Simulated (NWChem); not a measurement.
System: C₃H₄FNSi; SMILES F[Si@@H]1C=CN=C1

Here is an NWChem input.

```
start job
memory heap 200 mb stack 900 mb global 1100 mb
geometry units angstroms noautosym nocenter noautoz
  F     -0.053005    -2.067894     0.593007
  Si     0.009671    -0.789840    -0.396780
  C      1.337796     0.455577    -0.027200
  C      0.692986     1.609914     0.222310
  N     -0.756291     1.676865     0.207991
  C     -1.309647     0.543706    -0.051877
  H     -0.013367    -1.312340    -1.787396
  H      2.419506     0.389489    -0.031687
  H      1.173683     2.560033     0.443331
  H     -2.398945     0.504347    -0.094177
end
basis spherical
  * library pcsseg-1
end
dft
  xc kt2
  iterations 150
end
property
  shielding
  efieldgrad
end
task dft property
```

Geometry: optimised at B3LYP/6-31G* (spherical d).

GIAO values for the isolated, static molecule; σ is the absolute isotropic shielding, δ = σ(reference) − σ with the isolated reference molecule computed at the same levels (13C: tetramethylsilane, 1H: tetramethylsilane, 15N: ammonia, 29Si: tetramethylsilane).

Atoms are numbered as in the input.

Task: What results follow from this input? (KT2/pcSseg-1, GIAO.) Quantities: δ Si2 (ppm); δ C3 (ppm); δ N5 (ppm); δ C6 (ppm); δ H7 (ppm); δ H8 (ppm); δ H9 (ppm).

Result: The δ Si2 (ppm) comes out as -1.8 and the δ C3 (ppm) is 102.2. The δ N5 (ppm) is 428.4 and the δ C6 (ppm) comes out as 169.4. The δ H7 (ppm) comes out as 5.57. The δ H8 (ppm) comes out as 5.18 and the δ H9 (ppm) is 7.91.
